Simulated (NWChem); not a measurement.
```
                      SMILES    formula       geometry optimised at
-  -------------------------  ---------  --------------------------
A               [SH][Ba][SH]     BaH2S2         PBE-D3(BJ)/def2-SVP
B                  O=CC[SeH]    C2H4OSe         PBE-D3(BJ)/def2-SVP
C            C[O][Ag]<-[OH2]    CH5AgO2               PBE0/def2-SVP
D  [CH3][Cr](=[O])(=[S])[Cl]  CH3ClCrOS  B3LYP/6-31G* (spherical d)
```

**Question.** Rank by dipole moment, lowest first, as NWChem gives it at BHandHLYP/def2-SVP; def2 core potentials past Kr. Flexible species stand in one conformer each, which need not be the lowest.

**Answer.** D (2.55 D), B (2.88 D), C (7.94 D), A (10.02 D)
